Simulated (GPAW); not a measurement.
# Azulenedithiol between two Al chains: converging a transmission, part 2 of 4

Aim: the cheapest settings that leave the conductance of azulenedithiol between two Al chains unchanged.

GPAW 26.7.0; GPAW LCAO, PAW setups; Landauer transmission from Green's functions with principal layers (ASE), zero bias.

So far, conductance (G₀): step 2 (the reference run) 0.113; step 3 (density threshold: conv = 0.1) 0.111; step 4 (varying the density threshold: conv = 0.01) 0.111; step 5 (varying the density threshold: conv = 0.001) 0.113. Also open channels of the lead at the Fermi level (one spin): 2 in steps 2, 3, 4 and 6.

### Step 8. Energy step: de = 0.2

The thermal integrals interpolate T(E), so the step must resolve what lies within a few kT of the Fermi level.

This step: GPAW LCAO, PAW setups; Landauer transmission from Green's functions with principal layers (ASE), zero bias (GPAW 26.7.0).

run.py

```python
import json
import numpy as np
from ase import Atoms
from ase.transport.calculators import TransportCalculator
from gpaw import GPAW, FermiDirac
from gpaw.lcao.tools import get_lcao_hamiltonian
from scipy.linalg import eigh

# The junction with lead layers at both ends, along the third cell vector
device = Atoms(
    ['Al', 'Al', 'Al', 'Al', 'Al', 'Al', 'S', 'C', 'H', 'H', 'C', 'C', 'C', 'C', 'H', 'H', 'C', 'C', 'C', 'C', 'C', 'H', 'H', 'S', 'Al', 'Al', 'Al', 'Al', 'Al', 'Al'],
    positions=[
        [7.42838, 4.50000, 1.20000],
        [7.42838, 4.50000, 3.60000],
        [7.42838, 4.50000, 6.00000],
        [7.42838, 4.50000, 8.40000],
        [7.42838, 4.50000, 10.80000],
        [7.42838, 4.50000, 13.20000],
        [5.84340, 4.50010, 14.72573],
        [5.80199, 4.50013, 16.43058],
        [3.67260, 4.50016, 16.85444],
        [7.98937, 4.50013, 16.91706],
        [4.69710, 4.50016, 17.18901],
        [6.97491, 4.50014, 17.28491],
        [5.14405, 4.50019, 18.57050],
        [6.60042, 4.50018, 18.58102],
        [8.57109, 4.50021, 19.42943],
        [3.25000, 4.50021, 19.44718],
        [4.32460, 4.50021, 19.62739],
        [7.51353, 4.50021, 19.68886],
        [7.19636, 4.50024, 20.99233],
        [4.68089, 4.50023, 21.03102],
        [5.88751, 4.50024, 21.63027],
        [3.79379, 4.50024, 21.66780],
        [8.04892, 4.50027, 21.67029],
        [5.87959, 4.50026, 23.39161],
        [7.42838, 4.50000, 24.95406],
        [7.42838, 4.50000, 27.35406],
        [7.42838, 4.50000, 29.75406],
        [7.42838, 4.50000, 32.15406],
        [7.42838, 4.50000, 34.55406],
        [7.42838, 4.50000, 36.95406]],
    cell=[[14.85675, 0.0, 0.0], [0.0, 9.0, 0.0], [0.0, 0.0, 38.15406]],
    pbc=True)

# One principal layer of the lead: the first 4 atoms of the device
lead = Atoms(
    ['Al', 'Al', 'Al', 'Al'],
    positions=[
        [7.42838, 4.50000, 1.20000],
        [7.42838, 4.50000, 3.60000],
        [7.42838, 4.50000, 6.00000],
        [7.42838, 4.50000, 8.40000]],
    cell=[[14.85675, 0.0, 0.0], [0.0, 9.0, 0.0], [0.0, 0.0, 9.6]],
    pbc=True)

settings = dict(mode='lcao', basis='dzp', xc='LDA', h=0.2,
                occupations=FermiDirac(0.1), maxiter=250,
                mixer=dict(beta=0.1, nmaxold=8, weight=100.0),
                convergence=dict(density=0.0001))
energies = np.arange(-2, 2 + 1e-9, 0.2)
eta = 0.0001
n1, n2 = 1, 1
# k and -k transmit alike, so half of the mesh across the current serves
mesh = [(i, j) for i in range(n1) for j in range(n2) if (i, j) <= (-i % n1, -j % n2)]
weights = np.array([1 if (i, j) == (-i % n1, -j % n2) else 2 for i, j in mesh]) / (n1 * n2)

# [... helper functions left out ...]
fermi_lead = ground_state(lead, (1, 1, 12), 'lead.txt')
fermi_device = ground_state(device, (1, 1, 2), 'device.txt')
# [... loop over the mesh left out, but for ...]
        # Shift the lead onto the potential of the device's first layer
        shift = ((H[:, 0, 0] - H0[:, 0, 0]) / S0[0, 0]).real.mean()
# [...]
kT = 8.617333e-5 * 500
bias = [0.1, 0.2, 0.5, 1.0, 1.5, 2.0]
# [... integrals and printing left out ...]
```

Command:

```console
$ OMP_NUM_THREADS=1 OPENBLAS_NUM_THREADS=2 python run.py
```

What it wrote:

```text
basis functions: device 342, principal layer 52
Fermi level: lead -3.6714 eV, device -3.4565 eV; lead shifted by -0.0022 eV
largest coupling past the next layer 1.22e-15 eV, largest misfit of the first layer 0.042 eV
  E-E_F (eV)   T (one spin)  channels
    -2.000    6.1679e-04    1.0000
    -1.800    3.0735e-04    1.0000
    -1.600    1.3745e-04    1.0000
    -1.400    3.7173e-05    1.0000
    -1.200    5.5149e-13    0.0000
    -1.000    3.2041e-14    0.0000
    -0.800    9.3098e-15    0.0000
    -0.600    1.0981e-14    0.0000
    -0.400    1.1140e-04    2.0000
    -0.200    6.4737e-02    2.0000
    -0.000    1.1624e-01    2.0000
     0.200    1.3049e-01    2.0000
     0.400    1.5129e-01    2.0000
     0.600    2.2349e-01    2.0000
     0.800    4.2687e-01    2.0000
     1.000    8.8005e-01    3.0000
     1.200    7.5861e-01    3.0000
     1.400    3.2035e-01    3.0000
     1.600    1.5169e-01    3.0000
     1.800    9.2416e-02    3.0000
     2.000    5.2213e-02    3.0000
conductance at 500 K: 0.1092 G0 a cell; thermopower -21.01 uV/K
current from the zero-bias T(E) at 0.1 V: 0.84206 uA
current from the zero-bias T(E) at 0.2 V: 1.6622 uA
current from the zero-bias T(E) at 0.5 V: 3.8393 uA
current from the zero-bias T(E) at 1.0 V: 6.9917 uA
current from the zero-bias T(E) at 1.5 V: 12.111 uA
current from the zero-bias T(E) at 2.0 V: 23.297 uA
```

It took 4.2 min on 2 threads of Intel Xeon Platinum 8259CL at 2.50GHz (Skylake/Cascade Lake), shared host; peak memory 1.8 GiB.

This step gave:

```yaml
conductance: 0.1092 G₀
largest_coupling_past_the_next_principal_layer: 1.22e-15 eV
largest_misfit_of_the_first_principal_layer: 0.04152 eV
shift_that_aligns_the_lead: -0.002173 eV
```

One spin. Table of transmission, zone mean by energy, zero at the Fermi level:

```tsv
energy (eV)	transmission, zone mean
-2.00	6.2e-4
-1.80	3.1e-4
-1.60	1.4e-4
-1.40	3.7e-5
-1.20	0
-1.00	0
-0.80	0
-0.60	0
-0.40	1.1e-4
-0.20	0.0647
0.00	0.116
0.20	0.130
0.40	0.151
0.60	0.223
0.80	0.427
1.00	0.880
1.20	0.759
1.40	0.320
1.60	0.152
1.80	0.0924
2.00	0.0522
```

Crossings of the lead's bands, unfolded to its shortest repeat. Open channels, zone mean against energy, zero at the Fermi level:

```tsv
energy (eV)	open channels, zone mean
-2.00	1
-1.80	1
-1.60	1
-1.40	1
-1.20	0
-1.00	0
-0.80	0
-0.60	0
-0.40	2
-0.20	2
0.00	2
0.20	2
0.40	2
0.60	2
0.80	2
1.00	3
1.20	3
1.40	3
1.60	3
1.80	3
2.00	3
```

Not self-consistent under bias; the bias window is split evenly. Table of current through one cell, from the zero-bias transmission by bias:

```tsv
bias (V)	current through one cell, from the zero-bias transmission (μA)
0.100	0.842
0.200	1.66
0.500	3.84
1.000	6.99
1.500	12.1
2.000	23.3
```

The conductance, 0.109 G₀, lies 3.1 % below that of the base run.

### Step 9. Energy step: de = 0.1

run.py: that of step 8 with these lines changed.

```diff
@@ -60,3 +60,3 @@
                 convergence=dict(density=0.0001))
-energies = np.arange(-2, 2 + 1e-9, 0.2)
+energies = np.arange(-2, 2 + 1e-9, 0.1)
 eta = 0.0001
```

What it wrote:

```text
basis functions: device 342, principal layer 52
Fermi level: lead -3.6714 eV, device -3.4565 eV; lead shifted by -0.0022 eV
largest coupling past the next layer 9.93e-16 eV, largest misfit of the first layer 0.042 eV
  E-E_F (eV)   T (one spin)  channels
    -2.000    6.1679e-04    1.0000
    -1.900    4.3758e-04    1.0000
    -1.800    3.0735e-04    1.0000
    -1.700    2.1063e-04    1.0000
    -1.600    1.3745e-04    1.0000
    -1.500    8.1145e-05    1.0000
    -1.400    3.7173e-05    1.0000
    -1.300    2.2714e-06    1.0000
    -1.200    5.5149e-13    0.0000
    -1.100    9.4136e-14    0.0000
    -1.000    3.2041e-14    0.0000
    -0.900    1.5402e-14    0.0000
    -0.800    9.3098e-15    0.0000
    -0.700    6.8355e-15    0.0000
    -0.600    1.0981e-14    0.0000
    -0.500    6.3301e-13    0.0000
[...]
1.300    4.9791e-01    3.0000
     1.400    3.2035e-01    3.0000
     1.500    2.1472e-01    3.0000
     1.600    1.5169e-01    3.0000
     1.700    1.1302e-01    3.0000
     1.800    9.2416e-02    3.0000
     1.900    6.1161e-02    3.0000
     2.000    5.2213e-02    3.0000
conductance at 500 K: 0.1119 G0 a cell; thermopower -18.06 uV/K
current from the zero-bias T(E) at 0.1 V: 0.86392 uA
current from the zero-bias T(E) at 0.2 V: 1.7104 uA
current from the zero-bias T(E) at 0.5 V: 4.0262 uA
current from the zero-bias T(E) at 1.0 V: 7.298 uA
current from the zero-bias T(E) at 1.5 V: 12.351 uA
current from the zero-bias T(E) at 2.0 V: 23.761 uA
```

Wall time 4.5 min (2 threads); peak memory 1.8 GiB.

This step gave:

```
conductance                                    : 0.1119 G₀
largest coupling past the next principal layer : 9.93e-16 eV
```

One spin. Transmission, zone mean against energy, zero at the Fermi level:

```tsv
energy (eV)	transmission, zone mean
-2.00	6.2e-4
-1.90	4.4e-4
-1.80	3.1e-4
-1.70	2.1e-4
-1.60	1.4e-4
-1.50	8.1e-5
-1.40	3.7e-5
-1.20	0
-1.10	0
-1.00	0
-0.90	0
-0.80	0
-0.70	0
-0.60	0
-0.50	0
-0.40	1.1e-4
-0.30	0.0369
-0.20	0.0647
-0.10	0.0945
0.00	0.116
0.10	0.126
0.20	0.130
0.30	0.137
0.40	0.151
0.50	0.178
0.60	0.223
0.70	0.300
0.80	0.427
0.90	0.630
1.00	0.880
1.10	0.965
1.20	0.759
1.40	0.320
1.50	0.215
1.60	0.152
1.70	0.113
1.80	0.0924
1.90	0.0612
2.00	0.0522
```

Crossings of the lead's bands, unfolded to its shortest repeat. The open channels, zone mean by energy, zero at the Fermi level:

```tsv
energy (eV)	open channels, zone mean
-2.00	1
-1.90	1
-1.80	1
-1.70	1
-1.60	1
-1.50	1
-1.40	1
-1.20	0
-1.10	0
-1.00	0
-0.90	0
-0.80	0
-0.70	0
-0.60	0
-0.50	0
-0.40	2
-0.30	2
-0.20	2
-0.10	2
0.00	2
0.10	2
0.20	2
0.30	2
0.40	2
0.50	2
0.60	2
0.70	2
0.80	2
0.90	3
1.00	3
1.10	3
1.20	3
1.40	3
1.50	3
1.60	3
1.70	3
1.80	3
1.90	3
2.00	3
```

Not self-consistent under bias; the bias window is split evenly. The current through one cell, from the zero-bias transmission by bias:

```tsv
bias (V)	current through one cell, from the zero-bias transmission (μA)
0.100	0.864
0.200	1.71
0.500	4.03
1.000	7.30
1.500	12.4
2.000	23.8
```

The conductance, 0.112 G₀, lies 0.7 % below that of the base run.

### Step 10. Energy step: de = 0.025

run.py: that of step 9 with these lines changed.

```diff
@@ -60,3 +60,3 @@
                 convergence=dict(density=0.0001))
-energies = np.arange(-2, 2 + 1e-9, 0.1)
+energies = np.arange(-2, 2 + 1e-9, 0.025)
 eta = 0.0001
```

What it wrote:

```text
basis functions: device 342, principal layer 52
Fermi level: lead -3.6714 eV, device -3.4565 eV; lead shifted by -0.0022 eV
largest coupling past the next layer 9.93e-16 eV, largest misfit of the first layer 0.042 eV
  E-E_F (eV)   T (one spin)  channels
    -2.000    6.1679e-04    1.0000
    -1.975    5.6624e-04    1.0000
    -1.950    5.1979e-04    1.0000
[...]
1.975    5.4609e-02    3.0000
     2.000    5.2213e-02    3.0000
conductance at 500 K: 0.1129 G0 a cell; thermopower -17.44 uV/K
current from the zero-bias T(E) at 0.1 V: 0.87163 uA
current from the zero-bias T(E) at 0.2 V: 1.7252 uA
current from the zero-bias T(E) at 0.5 V: 4.0648 uA
current from the zero-bias T(E) at 1.0 V: 7.4205 uA
current from the zero-bias T(E) at 1.5 V: 12.454 uA
current from the zero-bias T(E) at 2.0 V: 23.952 uA
```

Run time: 4.8 min. Hardware: 2 threads; peak memory 1.8 GiB.

One spin. The transmission, zone mean by energy, zero at the Fermi level:

```tsv
energy (eV)	transmission, zone mean
-2.000	6.2e-4
-1.900	4.4e-4
-1.800	3.1e-4
-1.700	2.1e-4
-1.600	1.4e-4
-1.500	8.1e-5
-1.400	3.7e-5
-1.300	2.3e-6
-1.200	0
-1.100	0
-1.000	0
-0.900	0
-0.800	0
-0.700	0
-0.600	0
-0.500	0
-0.400	1.1e-4
-0.300	0.0369
-0.200	0.0647
-0.100	0.0945
0.000	0.116
0.100	0.126
0.200	0.130
0.300	0.137
0.400	0.151
0.500	0.178
0.600	0.223
0.700	0.300
0.800	0.427
0.900	0.630
1.000	0.880
1.075	0.974
1.100	0.965
1.200	0.759
1.300	0.498
1.400	0.320
1.500	0.215
1.600	0.152
1.700	0.113
1.800	0.0924
1.900	0.0612
2.000	0.0522
```

The conductance equals that of the base run to 0.2 %.

### Step 11. Varying the energy step: de = 0.0125

run.py: that of step 10 with these lines changed.

```diff
@@ -60,3 +60,3 @@
                 convergence=dict(density=0.0001))
-energies = np.arange(-2, 2 + 1e-9, 0.025)
+energies = np.arange(-2, 2 + 1e-9, 0.0125)
 eta = 0.0001
```

What it wrote:

```text
basis functions: device 342, principal layer 52
Fermi level: lead -3.6714 eV, device -3.4565 eV; lead shifted by -0.0022 eV
largest coupling past the next layer 1.00e-15 eV, largest misfit of the first layer 0.042 eV
  E-E_F (eV)   T (one spin)  channels
    -2.000    6.1679e-04    1.0000
    -1.988    5.9098e-04    1.0000
    -1.975    5.6624e-04    1.0000
[...]
1.987    5.3401e-02    3.0000
     2.000    5.2213e-02    3.0000
conductance at 500 K: 0.11295 G0 a cell; thermopower -17.41 uV/K
current from the zero-bias T(E) at 0.1 V: 0.87202 uA
current from the zero-bias T(E) at 0.2 V: 1.726 uA
current from the zero-bias T(E) at 0.5 V: 4.0665 uA
current from the zero-bias T(E) at 1.0 V: 7.4289 uA
current from the zero-bias T(E) at 1.5 V: 12.462 uA
current from the zero-bias T(E) at 2.0 V: 23.965 uA
```

The job ended after 5.3 min (2 threads; peak memory 1.8 GiB).

The conductance, 0.113 G₀, lies 0.2 % above that of the base run.

### Step 12. Convergence in the energy step

The runs and the base run on one axis.

This step: convergence of the conductance (GPAW 26.7.0).

Conductance against energy step:

```tsv
energy step (eV)	conductance (G₀)
0.0125	0.113
0.0250	0.113
0.0500	0.113
0.1000	0.112
0.2000	0.109
```

### Step 13. Broadening: eta = 1e-06

The broadening keeps the Green's functions finite; too large a value absorbs electrons where channels are open and leaks them where none are.

This step: GPAW LCAO, PAW setups; Landauer transmission from Green's functions with principal layers (ASE), zero bias (GPAW 26.7.0).

run.py: that of step 11 with these lines changed.

```diff
@@ -60,4 +60,4 @@
                 convergence=dict(density=0.0001))
-energies = np.arange(-2, 2 + 1e-9, 0.0125)
-eta = 0.0001
+energies = np.arange(-2, 2 + 1e-9, 0.05)
+eta = 1e-06
 n1, n2 = 1, 1
```

What it wrote:

```text
basis functions: device 342, principal layer 52
Fermi level: lead -3.6714 eV, device -3.4565 eV; lead shifted by -0.0022 eV
largest coupling past the next layer 1.13e-15 eV, largest misfit of the first layer 0.042 eV
  E-E_F (eV)   T (one spin)  channels
    -2.000    6.1740e-04    1.0000
    -1.950    5.2030e-04    1.0000
    -1.900    4.3801e-04    1.0000
    -1.850    3.6784e-04    1.0000
    -1.800    3.0766e-04    1.0000
    -1.750    2.5578e-04    1.0000
    -1.700    2.1085e-04    1.0000
    -1.650    1.7176e-04    1.0000
    -1.600    1.3761e-04    1.0000
    -1.550    1.0765e-04    1.0000
    -1.500    8.1245e-05    1.0000
    -1.450    5.7934e-05    1.0000
    -1.400    3.7231e-05    1.0000
    -1.350    1.8784e-05    1.0000
    -1.300    2.2835e-06    1.0000
    -1.250    2.7606e-16    0.0000
[...]
1.650    1.3020e-01    3.0000
     1.700    1.1316e-01    3.0000
     1.750    1.0012e-01    3.0000
     1.800    9.2536e-02    3.0000
     1.850    2.9603e-02    3.0000
     1.900    6.1235e-02    3.0000
     1.950    5.7111e-02    3.0000
     2.000    5.2272e-02    3.0000
conductance at 500 K: 0.113 G0 a cell; thermopower -17.53 uV/K
current from the zero-bias T(E) at 0.1 V: 0.87237 uA
current from the zero-bias T(E) at 0.2 V: 1.7268 uA
current from the zero-bias T(E) at 0.5 V: 4.0682 uA
current from the zero-bias T(E) at 1.0 V: 7.4094 uA
current from the zero-bias T(E) at 1.5 V: 12.455 uA
current from the zero-bias T(E) at 2.0 V: 23.957 uA
```

Wall time 4.7 min (2 threads); peak memory 1.8 GiB.

This step gave:

```
thermopower                                    : -17.53 μV/K
largest coupling past the next principal layer : 1.13e-15 eV
transmission at the Fermi level (one spin)     : 0.1165
```

One spin. The transmission, zone mean by energy, zero at the Fermi level:

```tsv
energy (eV)	transmission, zone mean
-2.00	6.2e-4
-1.90	4.4e-4
-1.80	3.1e-4
-1.70	2.1e-4
-1.55	1.1e-4
-1.45	5.8e-5
-1.35	1.9e-5
-1.25	0
-1.15	0
-1.05	0
-0.90	0
-0.80	0
-0.70	0
-0.60	0
-0.50	0
-0.40	1.2e-4
-0.25	0.0504
-0.15	0.0802
-0.05	0.107
0.00	0.117
0.05	0.123
0.15	0.129
0.25	0.133
0.40	0.152
0.50	0.178
0.60	0.224
0.70	0.300
0.80	0.428
0.90	0.631
1.05	0.963
1.10	0.967
1.15	0.889
1.25	0.622
1.35	0.399
1.45	0.261
1.55	0.180
1.70	0.113
1.80	0.0925
1.90	0.0612
2.00	0.0523
```

Crossings of the lead's bands, unfolded to its shortest repeat. Table of open channels, zone mean by energy, zero at the Fermi level:

energy (eV), open channels, zone mean and a bar:
```
    -2.00       1.00 ##########
    -1.85       1.00 ##########
    -1.70       1.00 ##########
    -1.60       1.00 ##########
    -1.45       1.00 ##########
    -1.30       1.00 ##########
    -1.15       0.00 
    -1.05       0.00 
    -0.90       0.00 
    -0.75       0.00 
    -0.60       0.00 
    -0.50       0.00 
    -0.35       2.00 ####################
    -0.20       2.00 ####################
    -0.05       2.00 ####################
     0.00       2.00 ####################
     0.05       2.00 ####################
     0.20       2.00 ####################
     0.35       2.00 ####################
     0.50       2.00 ####################
     0.60       2.00 ####################
     0.75       2.00 ####################
     0.90       3.00 ##############################
     1.05       3.00 ##############################
     1.15       3.00 ##############################
     1.30       3.00 ##############################
     1.45       3.00 ##############################
     1.60       3.00 ##############################
     1.70       3.00 ##############################
     1.85       3.00 ##############################
     2.00       3.00 ##############################
```

Not self-consistent under bias; the bias window is split evenly. Table of current through one cell, from the zero-bias transmission by bias:

```tsv
bias (V)	current through one cell, from the zero-bias transmission (μA)
0.100	0.872
0.200	1.73
0.500	4.07
1.000	7.41
1.500	12.5
2.000	24.0
```

The conductance, 0.113 G₀, lies 0.3 % above that of the base run.

(Continued in part 3 of 4.)

[Logs are printed without paths, hosts, clocks, repeated set-up lines and the standing remarks that a program may print on its own settings, such as how far it seeks lower states.]

[Hosts, paths, dates, database ids (printed as entryN), source tags and the programs' standing remarks are cut or masked in the printed files.]
